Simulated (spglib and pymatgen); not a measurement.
Space group Pnma (No. 62); a = 8.1093 Å, b = 6.3349 Å, c = 11.0886 Å, α = 90.00°, β = 90.00°, γ = 90.00°

| atom | site | symmetry | x | y | z |
|---|---|---|---|---|---|
| Rb | 4c | .m. | 0.1642 | 0.2500 | 0.0767 |
| Rb | 4c | .m. | 0.0009 | 0.7500 | 0.2920 |
| Mo | 4c | .m. | 0.2185 | 0.2500 | 0.4198 |
| O | 4c | .m. | 0.0019 | 0.2500 | 0.4325 |
| O | 4c | .m. | 0.1888 | 0.7500 | 0.0650 |
| O | 8d | 1 | 0.2850 | 0.0222 | 0.3415 |

The cell is strained by +2 % along [110]; perpendicular directions and fractional coordinates are kept.

**Question.** Give the symmetry of the changed crystal and its independent sites.

**Answer.** Monoclinic, point group 2/m (order 4, from 8), Pearson symbol mP28. Geometry alone; nothing is said of energy. Sites in one of the equivalent settings:

Space group P2₁/c (No. 14); a = 6.383 Å, b = 11.089 Å, c = 8.210 Å, α = γ = 90.00°, β = 91.10°

| atom | site | symmetry | x | y | z |
|---|---|---|---|---|---|
| Rb | 4e | 1 | 0.7500 | 0.0767 | 0.1642 |
| Rb | 4e | 1 | 0.2500 | 0.2920 | 0.0009 |
| Mo | 4e | 1 | 0.7500 | 0.4198 | 0.2185 |
| O | 4e | 1 | 0.7500 | 0.4325 | 0.0019 |
| O | 4e | 1 | 0.2500 | 0.0650 | 0.1888 |
| O | 4e | 1 | 0.5222 | 0.3415 | 0.2850 |
| O | 4e | 1 | 0.0222 | 0.8415 | 0.2150 |

The structure is the DFT-relaxed one (GGA, GGA+U or r2SCAN) of Materials Project entry mp-1193851. Analysis: spglib and pymatgen, 0.01 Å.
